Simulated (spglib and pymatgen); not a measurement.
Tm₅(Ge₅Rh₂)₂: one structure

A powder of Tm5(Ge5Rh2)2 is tetragonal.

Simulated powder pattern, Cu Kα, λ = 1.54184 Å (kinematic, ideal powder, no thermal factors, no anomalous dispersion; the 18 strongest lines at most, above 1 %, up to 2θ = 90°):

| 2θ (°) | I/Imax (%) |
|---|---|
| 21.78 | 16 |
| 32.77 | 49 |
| 34.97 | 77 |
| 35.47 | 34 |
| 35.68 | 44 |
| 36.38 | 100 |
| 37.73 | 21 |
| 39.51 | 13 |
| 42.62 | 21 |
| 42.73 | 55 |
| 44.40 | 14 |
| 44.99 | 20 |
| 54.78 | 13 |
| 56.27 | 19 |
| 56.70 | 18 |
| 61.94 | 14 |
| 63.78 | 14 |
| 68.75 | 17 |

Task: What lattice and cell parameters give these lines?

Result: Centring P, a = b = 12.903 Å, c = 4.233 Å, α = β = γ = 90.00°. Lines: 21.78° (310), 32.77° (321), 34.97° (401), 35.47° (510), 35.68° (411), 36.38° (331), 37.73° (421), 39.51° (440), 42.62° (610), 42.73° (002), 44.40° (620), 44.99° (540), 54.78° (551)+(711), 56.27° (721), 56.70° (512), 61.94° (612), 63.78° (542), 68.75° (841). The structure behind the pattern has space group P4/mbm (No. 127); the lines alone need not fix it.

The structure is the DFT-relaxed one (GGA, GGA+U or r2SCAN) of Materials Project entry mp-21810. (spglib and pymatgen; tolerance 0.01 Å.)
